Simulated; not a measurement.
# Stack of 1T-HfSeTe under Al2STe, shifted by two thirds of the diagonal in a perpendicular field

What dipole does a perpendicular field induce in the stack of 1T-HfSeTe under Al2STe, shifted by two thirds of the diagonal? A positive field points along +c.

Method: plane-wave DFT, LDA, built-in PAW, in the first sound run; inputs show where later runs differ.

This is a report of a sequence of runs, with most program output left out.

### 1. Starting point

The cell holds 7 atoms: 2 Te, 1 Hf, 1 Se, 2 Al and 1 S. Its edges and angles: a = 3.847 Å, b = 3.847 Å, c = 53.572 Å, α = 90.0°, β = 90.0°, γ = 120.0°. Regions: layer 1: 1T-HfSeTe, 3 atoms (1 Te, 1 Hf and 1 Se); layer 2: Al2STe, 4 atoms (1 Te, 2 Al and 1 S). Vacuum lies along c.

### 2. Relaxation

The starting cell is a guess, so the in-plane lattice and the atoms are relaxed first, with the slab cut off from its images along the normal.

File input.yaml:

```yaml
crystal:
  lattice:
    - [3.8474, 0.0, 0.0]
    - [-1.9237, 3.3319461385, 0.0]
    - [0.0, 0.0, 53.5718240181]
  atoms:
    - { symbol: Te, position: [0.6666666667, 0.3333333333, 0.3947970857] }
    - { symbol: Hf, position: [0.0, 0.0, 0.4315242423] }
    - { symbol: Se, position: [0.3333333333, 0.6666666667, 0.4629407183] }
    - { symbol: Te, position: [0.0, 0.0, 0.5226736107] }
    - { symbol: Al, position: [0.6666666667, 0.3333333333, 0.5489084015] }
    - { symbol: Al, position: [0.6666666667, 0.3333333333, 0.5940814014] }
    - { symbol: S, position: [0.0, 0.0, 0.6052029143] }
  periodic: [true, true, false]
kpoints:
  mp_grid: { grid: [12, 12, 1] }
hamiltonian:
  xc: lda
scf:
  occupations: { method: fermi_dirac, width: 0.05 }
  convergence: { dr2_threshold: 1.0e-09 }
relax:
  f_tol: 0.004
  max_steps: 90
  cell: {}
output:
  write_potential: true
  write_density: true
  volumetric_format: npy
```

Run with:

```sh
> dft run input.yaml --threads 4 --pin off --max-ram 6144MiB --backend cpu --events-out ev --progress --plain --runs-dir out
```

Elapsed: 5 min, on 4 threads of Arm Neoverse N1, shared host; peak memory 1.5 GiB.

Relaxation path:

| step | energy less that of the first step (eV) | largest force component (eV/Å) | volume (Å³) |
| --- | --- | --- | --- |
| 1 | 0.0000 | 1.9367 | 686.75 |
| 2 | -0.5726 | 0.9450 | 680.52 |
| 3 | -0.7239 | 0.3245 | 661.51 |
| 4 | -0.7317 | 0.0739 | 657.87 |
| 5 | -0.7328 | 0.0100 | 654.60 |
| 6 | -0.7329 | 0.0097 | 654.36 |
| 7 | -0.7329 | 0.0009 | 654.52 |
| 8* | -0.7313 | 0.0006 | 654.52 |

Relaxation steps marked * repeat the geometry before them on a plane-wave basis chosen anew for their cell, so energy and pressure can jump there.

The run keeps the 6 symmetry operations that it works with, so distortions that break them were not tested.

| cell as run | before | after | change |
| --- | --- | --- | --- |
| a (Å) | 3.847 | 3.756 | -2.4 % |
| b (Å) | 3.847 | 3.756 | -2.4 % |

The atoms that moved most (Å, along periodic axes as changes of fractional coordinates times the final cell, across vacuum about the mean position):

| atom | dx | dy | dz | length |
| --- | --- | --- | --- | --- |
| S7 | 0.000 | 0.000 | 0.341 | 0.341 |
| Se3 | 0.000 | 0.000 | -0.185 | 0.185 |
| Te4 | 0.000 | 0.000 | -0.150 | 0.150 |
| Al5 | 0.000 | 0.000 | -0.142 | 0.142 |
| Te1 | 0.000 | 0.000 | 0.130 | 0.130 |
| Hf2 | 0.000 | 0.000 | 0.017 | 0.017 |
| Al6 | 0.000 | 0.000 | -0.011 | 0.011 |

Final coordinates:

```cif
data_structure
_symmetry_space_group_name_H-M 'P 1'
_symmetry_Int_Tables_number 1
_cell_length_a 3.7560
_cell_length_b 3.7560
_cell_length_c 53.5718
_cell_angle_alpha 90.000
_cell_angle_beta 90.000
_cell_angle_gamma 120.000
_cell_volume 654.52
loop_
_atom_site_label
_atom_site_type_symbol
_atom_site_fract_x
_atom_site_fract_y
_atom_site_fract_z
_atom_site_occupancy
Te1 Te 0.66667 0.33333 0.39722 1
Hf2 Hf 0.00000 0.00000 0.43185 1
Se3 Se 0.33333 0.66667 0.45948 1
Te4 Te 0.00000 0.00000 0.51987 1
Al5 Al 0.66667 0.33333 0.54626 1
Al6 Al 0.66667 0.33333 0.59388 1
S7 S 0.00000 0.00000 0.61156 1
```

Numbers from this step:

| Quantity | Value |
| --- | --- |
| energy at zero smearing | -36414.8983 eV |

The lattice constant a goes from 3.847 to 3.756 Å.

### 3. Atoms held, field 0

A sawtooth potential applies the field, turning back in the middle of the vacuum. With the dipole correction the typed value is the field outside the slab. The induced dipole is small, so the SCF threshold is tight.

The cell differs from the one that the last finished run ended in (c 53.572 → 29.483 Å).

File input.yaml:

```yaml
crystal:
  lattice:
    - [3.7560288997, 0.0, 0.0]
    - [-1.8780144498, 3.2528164445, 0.0]
    - [0.0, 0.0, 29.4828541519]
  atoms:
    - { symbol: Te, position: [0.6666666667, 0.3333333333, 0.3052621688] }
    - { symbol: Hf, position: [0.0, 0.0, 0.3681838484] }
    - { symbol: Se, position: [0.3333333333, 0.6666666667, 0.4183947815] }
    - { symbol: Te, position: [0.0, 0.0, 0.5281199171] }
    - { symbol: Al, position: [0.6666666667, 0.3333333333, 0.5760848848] }
    - { symbol: Al, position: [0.6666666667, 0.3333333333, 0.6626120245] }
    - { symbol: S, position: [0.0, 0.0, 0.6947378312] }
kpoints:
  mp_grid: { grid: [12, 12, 1] }
  band_path:
    path: [[0, 0, 0], [0.5, 0, 0], [0.33333333, 0.33333333, 0], [0, 0, 0]]
    npoints: 16
hamiltonian:
  xc: lda
scf:
  occupations: { method: fermi_dirac, width: 0.02585 }
  convergence: { dr2_threshold: 1.0e-10 }
efield:
  axis: 3
  dipole_correction: true
  ramp_position: 0.97
  ramp_width: 0.06
  amplitude: 0
output:
  dos: { projected: true, e_range: [-6, 5] }
  bader: true
  write_potential: true
  write_density: true
  volumetric_format: npy
  elf: true
```

Run time: 68 s. Hardware: 4 threads; peak memory 1.2 GiB.

This step gave:

```
energy at zero smearing        : -36414.8974 eV
work function, upper face      : 5.044 eV
work function, lower face      : 5.009 eV
dipole along the normal        : -0.002376 e·Å
step between the vacuum levels : 0.03520 eV
```

Running mean over a fixed 2.5 Å (it still follows the layers) of the planar mean; the ramp of the sawtooth is left out. Table of electron's electrostatic potential energy less the Fermi level by z:

| z (Å) | electron's electrostatic potential energy less the Fermi level (eV) |
| --- | --- |
| 4 | 5.01 |
| 5 | 5.01 |
| 6 | 4.95 |
| 7 | 4.01 |
| 8 | 1.82 |
| 9 | -1.47 |
| 10 | -4.98 |
| 11 | -6.92 |
| 12 | -4.99 |
| 13 | -0.130 |
| 14 | 1.42 |
| 15 | 0.107 |
| 16 | -2.76 |
| 17 | -2.48 |
| 18 | -0.847 |
| 19 | -2.35 |
| 20 | -4.85 |
| 21 | -2.00 |
| 22 | 3.06 |
| 23 | 4.94 |
| 24 | 5.04 |
| 25 | 5.04 |
| 26 | 5.04 |

The density of states has structure finer than the step of the table below, so its rows give means over 0.2 eV, whole bins alone (the curve runs from -6 to 1.99 eV). Peaks (eV: height): -4.15: 15.6, -3.35: 14.0, -2.86: 10.4, -2.77: 9.60, -2.66: 9.76, -2.31: 10.2, -2.06: 9.89.

The density of states by energy, zero at the Fermi level; means over each step:

| energy (eV) | density of states (states/eV a cell) |
| --- | --- |
| -5.8 | 1.34 |
| -5.6 | 1.97 |
| -5.4 | 2.00 |
| -5.2 | 3.00 |
| -5.0 | 3.24 |
| -4.8 | 4.58 |
| -4.6 | 2.03 |
| -4.4 | 2.94 |
| -4.2 | 7.27 |
| -4.0 | 6.32 |
| -3.8 | 7.13 |
| -3.6 | 3.96 |
| -3.4 | 7.04 |
| -3.2 | 5.79 |
| -3.0 | 4.84 |
| -2.8 | 7.86 |
| -2.6 | 5.71 |
| -2.4 | 2.57 |
| -2.2 | 3.66 |
| -2.0 | 6.14 |
| -1.8 | 5.75 |
| -1.6 | 5.10 |
| -1.4 | 4.98 |
| -1.2 | 3.97 |
| -1.0 | 4.02 |
| -0.8 | 2.39 |
| -0.6 | 1.47 |
| -0.4 | 0.974 |
| -0.2 | 0.583 |
| 0.0 | 0.725 |
| 0.2 | 1.14 |
| 0.4 | 1.23 |
| 0.6 | 1.39 |
| 0.8 | 2.06 |
| 1.0 | 3.95 |
| 1.2 | 2.13 |
| 1.4 | 2.88 |
| 1.6 | 3.09 |
| 1.8 | 3.01 |

Projected DOS per atom over height of the atomic layer and energy from the Fermi level. Layers: Te Hf Se Te Al Al S from below.

Ten even steps from '0' (0.00 states/eV) to '9' (2.38 states/eV), each cell a mean:
```
1500020
0300121
0501121
0500000
0300000
0100000
0001000
1102000
4114211
6124211
6135310
5124101
2244202
4693102
4462016
1122129
4363127
2131013
1240012
1221112
0112100
0003311
```
Columns: height of the atomic layer (Å) from 9 to 20.5 (not evenly spaced); rows upwards: energy from the Fermi level (eV) from -5.96 to 1.96.

The electronic bands at the labelled points (eV, zero at the Fermi level):

| point | band 40 | band 41 | band 42 | band 43 | band 44 | band 45 | band 46 | band 47 |
| --- | --- | --- | --- | --- | --- | --- | --- | --- |
| Γ | -0.02 | -0.02 | 0.42 | 0.42 | 0.99 | 0.99 | 1.23 | 1.57 |
| halfway | -1.39 | -0.99 | -0.92 | -0.79 | 0.42 | 1.71 | 2.17 | 2.27 |
| M | -2.06 | -1.84 | -1.64 | -1.02 | -0.07 | 0.84 | 2.12 | 2.50 |
| halfway | -2.41 | -2.28 | -2.02 | -1.81 | 0.84 | 1.33 | 2.53 | 2.57 |
| K | -2.71 | -2.32 | -2.02 | -1.97 | 0.98 | 1.75 | 2.09 | 2.16 |
| halfway | -1.96 | -1.70 | -1.27 | -0.95 | 1.00 | 1.65 | 2.27 | 2.73 |
| Γ | -0.02 | -0.02 | 0.42 | 0.42 | 0.99 | 0.99 | 1.23 | 1.57 |

ELF in the ca plane at fractional y = 1.000, with atoms of Hf and Te and S within 0.2 Å of it. It is the smooth field of the valence electrons, not physical close to the nuclei.

Values, 6 rows by 16 columns, each cell a mean:
```
0.00 0.00 0.00 0.00 0.00 0.02 0.11 0.23 0.49 0.73 0.16 0.08 0.52 0.31 0.31 0.41
0.00 0.00 0.00 0.00 0.01 0.13 0.45 0.57 0.29 0.25 0.49 0.30 0.30 0.59 0.63 0.49
0.00 0.00 0.00 0.00 0.03 0.34 0.66 0.58 0.46 0.36 0.71 0.55 0.07 0.25 0.43 0.41
0.00 0.00 0.00 0.00 0.02 0.29 0.63 0.60 0.41 0.29 0.68 0.50 0.11 0.39 0.54 0.44
0.00 0.00 0.00 0.00 0.01 0.08 0.32 0.48 0.32 0.40 0.35 0.21 0.39 0.54 0.55 0.47
0.00 0.00 0.00 0.00 0.00 0.01 0.07 0.16 0.54 0.78 0.14 0.06 0.55 0.23 0.24 0.38
```
Columns run along c (16.0 Å, from fractional 0.07 to 0.61 of the cell), rows up along a (3.8 Å). Atoms in or near the plane, at fractional coordinates: Hf at (0.37, 0.00), Te at (0.53, 0.00).

Electrostatic potential energy in the ca plane at fractional y = 1.000, with atoms of Hf and Te and S within 0.2 Å of it. With pseudopotentials it is smooth inside the atoms' cores, unlike the true potential.

Values in eV, 6 rows by 16 columns, each cell a mean:
```
  5  -3 -34 -23   3   6  -6   2  -8   5   5  -7 -33  -3   7   7
  3   0 -10  -5   3   6   2 -10  -1   3   4   0  -4   4   7   7
 -3  -2   2   1   0   5   5   3   0   0   3  -2   2   6   7   7
 -1  -1   1   1   1   5   5   2   0   1   3  -1   2   6   7   7
  4   0 -19 -11   3   6  -1 -11  -4   4   5   0 -13   3   7   7
  6  -4 -35 -26   3   6  -6   6  -7   5   5  -9 -33  -5   7   7
```
Columns run along c (16.0 Å, from fractional 0.28 to 0.82 of the cell; values clipped at the 3rd and 97th percentile), rows up along a (3.8 Å). Atoms in or near the plane, at fractional coordinates: Hf at (0.37, 0.00), Te at (0.53, 0.00), S at (0.69, 0.00).

Valence density in the ca plane at fractional y = 1.000, with atoms of Hf and Te and S within 0.2 Å of it. It is the smooth field of the valence electrons, not physical close to the nuclei.

Values in e/Å³, 6 rows by 16 columns, each cell a mean:
```
 0  0  0  0  0  0  2 13  1  0  0  3  5  0  0  0
 0  0  0  0  0  0  0  1  0  0  0  0  1  0  0  0
 0  0  0  0  0  0  0  0  0  0  0  0  0  0  0  0
 0  0  0  0  0  0  0  0  0  0  0  0  0  0  0  0
 0  0  0  0  0  0  1  2  0  0  0  1  1  0  0  0
 0  0  0  0  0  0  3 19  1  0  0  4  8  0  0  0
```
Columns run along c (16.0 Å, from fractional 0.12 to 0.66 of the cell), rows up along a (3.8 Å). Atoms in or near the plane, at fractional coordinates: Hf at (0.37, 0.00), Te at (0.53, 0.00).

The work function of the upper face is 5.04 eV.

### 4. Single point, field 0.1 V/Å

input.yaml, as its differences from that of step 3:

```diff
@@ -28,6 +28,4 @@
   ramp_width: 0.06
-  amplitude: 0
+  amplitude: 0.1
 output:
-  dos: { projected: true, e_range: [-6, 5] }
-  bader: true
   write_potential: true
@@ -35,2 +33 @@
   volumetric_format: npy
-  elf: true
```

Wall time 44 s (4 threads); peak memory 1.1 GiB; 2.9 min of CPU time.

The dipole is 0.0863 e·Å, 0.0886 e·Å from its value without field.

### 5. Single point, field -0.1 V/Å

input.yaml, as its differences from that of step 4:

```diff
@@ -28,3 +28,3 @@
   ramp_width: 0.06
-  amplitude: 0.1
+  amplitude: -0.1
 output:
```

It took 45 s on 4 threads; peak memory 1.1 GiB.

The dipole is -0.0909 e·Å, -0.0885 e·Å from its value without field.

### 6. Atoms held, field 0.2 V/Å

input.yaml, as its differences from that of step 5:

```diff
@@ -28,3 +28,3 @@
   ramp_width: 0.06
-  amplitude: -0.1
+  amplitude: 0.2
 output:
```

It took 43 s on 4 threads; peak memory 1.1 GiB; 2.8 min of CPU time.

The dipole is 0.175 e·Å, 0.177 e·Å from its value without field.

### 7. Single point, field -0.2 V/Å

input.yaml, as its differences from that of step 6:

```diff
@@ -28,3 +28,3 @@
   ramp_width: 0.06
-  amplitude: 0.2
+  amplitude: -0.2
 output:
```

Run time: 43 s. Hardware: 4 threads; peak memory 1.1 GiB; 2.8 min of CPU time.

The dipole is -0.179 e·Å, -0.177 e·Å from its value without field.

### 8. Atoms held, field 0.35 V/Å

input.yaml, as its differences from that of step 7:

```diff
@@ -28,4 +28,6 @@
   ramp_width: 0.06
-  amplitude: -0.2
+  amplitude: 0.35
 output:
+  dos: { projected: true, e_range: [-6, 5] }
+  bader: true
   write_potential: true
@@ -33 +35,2 @@
   volumetric_format: npy
+  elf: true
```

Elapsed: 70 s, on 4 threads; peak memory 1.2 GiB; 4.6 min of CPU time.

The dipole is 0.308 e·Å, 0.310 e·Å from its value without field.

### 9. Response, atoms held

This step: plane-wave DFT, LDA, built-in PAW; response to a field along the normal, atoms held.

The dipoles give the slope, and the difference of two potentials shows where the field is screened.

This step gave:

* equivalent conductor thickness p/(ε₀AE): 13.12 Å
* distance between the outer atoms: 11.48 Å

Table of dipole of the cell by applied field:

| applied field (V/Å) | dipole of the cell (e·Å) |
| --- | --- |
| -0.200 | -0.179 |
| -0.100 | -0.0909 |
| 0.000 | -0.00238 |
| 0.100 | 0.0863 |
| 0.200 | 0.175 |
| 0.350 | 0.308 |

Local field over the applied field, running mean. From the potentials at -0.1 and 0.1 V/Å; running mean over 2.5 Å. Table of local field over applied field by z:

| z (Å) | local field over applied field |
| --- | --- |
| 5 | 0.993 |
| 6 | 0.945 |
| 7 | 0.740 |
| 8 | 0.403 |
| 9 | 0.109 |
| 10 | 0.0215 |
| 11 | 0.0179 |
| 12 | 0.0328 |
| 13 | 0.0624 |
| 14 | 0.0598 |
| 15 | 0.0232 |
| 16 | 0.0358 |
| 17 | 0.106 |
| 18 | 0.153 |
| 19 | 0.124 |
| 20 | 0.140 |
| 21 | 0.330 |
| 22 | 0.672 |
| 23 | 0.923 |
| 24 | 0.990 |
| 25 | 0.999 |

Electrons, planar mean, per unit field. The induced electron density by z:

| z (Å) | induced electron density (e/Å³ per V/Å) |
| --- | --- |
| 4.5 | 1.0e-5 |
| 5.0 | 3.1e-5 |
| 5.5 | 9.5e-5 |
| 6.0 | 2.7e-4 |
| 6.5 | 7.1e-4 |
| 7.0 | 0.00164 |
| 7.5 | 0.00292 |
| 8.0 | 0.00303 |
| 8.5 | 0.00123 |
| 9.0 | 7.8e-4 |
| 9.5 | 6.2e-4 |
| 10.0 | -1.7e-4 |
| 10.5 | -6.1e-4 |
| 11.0 | 2.1e-5 |
| 11.5 | 2.1e-4 |
| 12.0 | 1.1e-4 |
| 12.5 | -1.3e-4 |
| 13.0 | -6.9e-4 |
| 13.5 | -4.6e-4 |
| 14.0 | 4.0e-4 |
| 14.5 | 0.00105 |
| 15.0 | 3.9e-4 |
| 15.5 | -2.8e-4 |
| 16.0 | -4.4e-4 |
| 16.5 | -9.5e-4 |
| 17.0 | -9.5e-4 |
| 17.5 | 4.8e-4 |
| 18.0 | 6.1e-4 |
| 18.5 | -6.6e-4 |
| 19.0 | -3.0e-4 |
| 19.5 | 0.00125 |
| 20.0 | 1.3e-4 |
| 20.5 | -8.0e-4 |
| 21.0 | -0.00229 |
| 21.5 | -0.00344 |
| 22.0 | -0.00225 |
| 22.5 | -0.00102 |
| 23.0 | -3.8e-4 |
| 23.5 | -1.3e-4 |
| 24.0 | -4.2e-5 |
| 24.5 | -1.3e-5 |
| 25.0 | -4.2e-6 |

By hand: between -0.1 and 0.1 V/Å the dipole changes by 0.1772 e·Å, a slope of 0.8858 e·Å²/V. A perfect conductor of thickness t has p = ε₀AEt, so t = 180.95 × 0.8858 / 12.218 = 13.12 Å (e/ε₀ = 180.95 V·Å, A in Å²).

The induced dipole is that of a conductor 13.12 Å thick.

### 10. With spin-orbit coupling

This step: plane-wave DFT, PBE, fully relativistic PAW with spin-orbit coupling.

Heavy atoms split their bands by spin-orbit coupling, so this run uses fully relativistic files and two-component states.

input.yaml, as its differences from that of step 8:

```diff
@@ -15,10 +15,12 @@
   mp_grid: { grid: [12, 12, 1] }
-  band_path:
-    path: [[0, 0, 0], [0.5, 0, 0], [0.33333333, 0.33333333, 0], [0, 0, 0]]
-    npoints: 16
+  band_path: { path: [[0, 0, 0], [0.12, 0, 0]], npoints: 24 }
 hamiltonian:
-  xc: lda
+  xc: pbe
+  pseudopotentials: { kind: paw_fr }
+magnetization:
+  noncollinear: true
+  spin_orbit: true
 scf:
   occupations: { method: fermi_dirac, width: 0.02585 }
-  convergence: { dr2_threshold: 1.0e-10 }
+  convergence: { dr2_threshold: 1.0e-09 }
 efield:
@@ -28,6 +30,4 @@
   ramp_width: 0.06
-  amplitude: 0.35
+  amplitude: 0
 output:
-  dos: { projected: true, e_range: [-6, 5] }
-  bader: true
   write_potential: true
@@ -35,2 +35 @@
   volumetric_format: npy
-  elf: true
```

It took 4.7 min on 4 threads; peak memory 3.6 GiB; 19 min of CPU time.

Numbers from this step:

* energy at zero smearing: -37156.8848 eV
* work function, upper face: 4.734 eV
* work function, lower face: 4.659 eV
* dipole along the normal: -0.005038 e·Å
* step between the vacuum levels: 0.07462 eV

Electronic bands along the path, in eV, zero at the Fermi level:

| point | band 81 | band 82 | band 83 | band 84 | band 85 | band 86 | band 87 | band 88 |
| --- | --- | --- | --- | --- | --- | --- | --- | --- |
| Γ | 0.08 | 0.08 | 0.17 | 0.17 | 0.61 | 0.61 | 0.93 | 0.93 |
| halfway | -0.27 | -0.23 | -0.05 | -0.03 | 0.20 | 0.23 | 1.04 | 1.04 |
| end | -0.96 | -0.74 | -0.39 | -0.37 | -0.23 | -0.17 | 0.93 | 0.95 |

The work function of the upper face is 4.73 eV.

(Continued in part 2 of 2.)

[Logs are printed without paths, hosts, clocks, repeated set-up lines and the standing remarks that a program may print on its own settings, such as how far it seeks lower states.]

[Hosts, paths, dates, database ids (printed as entryN), source tags and the programs' standing remarks are cut or masked in the printed files.]

[Maps of the electrostatic potential energy from the program leave out the sawtooth potential of an applied field or a dipole correction, so their vacuum need not be flat; planar profiles and work functions include it.]

[The density of states shown here was stored with 400 of the rows of the run's finer table, so its peaks can read low, often by over a quarter, or be missed, and its means over a window can be off by a tenth or more.]
